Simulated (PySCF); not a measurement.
Computed with PBE-D3(BJ)/def2-TZVP // BP86-D3(BJ)/def2-SVP (PySCF 2.14.0). All species are isolated molecules in the gas phase. 

Reference species: [Sc(H)3] (neutral, multiplicity 1).

```
Quantity                                                       Result
------------------------------------------------------------  -------
HOMO–LUMO gap                                                 2.68 eV
mean distance from the central atom to its bonded neighbours  1.817 Å
```

Changed species: [Sc(Br)2(H)] (1 of 3 Br replaced by H; the reference has 3 of 3 Br replaced by H).

Q: What does the change do to the HOMO–LUMO gap and mean distance from the central atom to its bonded neighbours?

A: the HOMO–LUMO gap rises by 0.17 eV, to 2.85 eV; the mean distance from the central atom to its bonded neighbours increases by 0.403 Å, to 2.220 Å.
